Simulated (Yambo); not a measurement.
Yambo run on Sr$_{2}$NCl (space group R-3m, No. 166). The wavefunctions come from this Quantum ESPRESSO step (LDA, PseudoDojo standard norm-conserving files, scalar-relativistic):

```
&CONTROL
  calculation = 'nscf'
  pseudo_dir = './pseudo'
  outdir = './out'
/
&SYSTEM
  ibrav = 0
  nat = 4
  ntyp = 3
  ecutwfc = 84.0
  ecutrho = 336.0
  occupations = 'fixed'
  force_symmorphic = .true.
  nbnd = 133
/
&ELECTRONS
  conv_thr = 4e-09
  diago_full_acc = .true.
  diago_thr_init = 1e-08
/
ATOMIC_SPECIES
N 14.0070 N.upf
Cl 35.4500 Cl.upf
Sr 87.6200 Sr.upf
CELL_PARAMETERS angstrom
  1.898900217141   1.096330551531   6.867058946000
 -1.898900217141   1.096330551531   6.867058946000
  0.000000000000  -2.192661103061   6.867058946000
ATOMIC_POSITIONS crystal
N   0.500000000000   0.500000000000   0.500000000000
Cl   0.000000000000   0.000000000000   0.000000000000
Sr   0.769006627800   0.769006627800   0.769006627800
Sr   0.230993372200   0.230993372200   0.230993372200
K_POINTS automatic
4 4 4 0 0 0
```

Yambo input:

```
rim_cut
gw0
dyson
el_el_corr
HF_and_locXC
ppa
em1d
RandQpts= 1000000
RandGvec= 1 Ry
EXXRLvcs= 84 Ry
VXCRLvcs= 336 Ry
Chimod= "HARTREE"
% BndsRnXp
 1 | 132 |
%
NGsBlkXp= 7 Ry
% LongDrXp
 1.0 | 1.0 | 1.0 |
%
PPAPntXp= 27.2114 eV
% GbndRnge
 1 | 132 |
%
GTermKind= "BG"
DysSolver= "n"
ExtendOut
% QPkrange
 1 | 1 | 16 | 17 |
 7 | 7 | 16 | 17 |
%
```

k points by index: 1 = Γ, 7 = F.

Resulting energies as the program prints them:

```
#    K-point    Band    Eo [eV]    E [eV]    E-Eo [eV]    Vxc [eV]    Vnlxc [eV]    Sc|Eo [eV]    Sc|E [eV]    dSc/dw|Eo [eV]    Re(Z)    Im(Z)
#
    1    16    -0.210148    -0.680669    -0.470521    -14.99414    -18.37705    2.775652    2.912388    -7.903777    0.774909    -0.002744
    1    17    2.204210    2.847475    0.643265    -9.819128    -5.315611    -3.731116    -3.860252    -5.461864    0.832832    -0.001092
    7    16    0.000000    -0.473873    -0.473873    -15.28026    -18.70363    2.812832    2.949493    -7.844713    0.776219    -0.002042
    7    17    1.642933    2.424870    0.781938    -9.429190    -4.780602    -3.715095    -3.866650    -5.273374    0.837665    -0.001087
```
(The two width columns are left out.) Convergence of these settings isn't established.

Geometry relaxed with LDA.
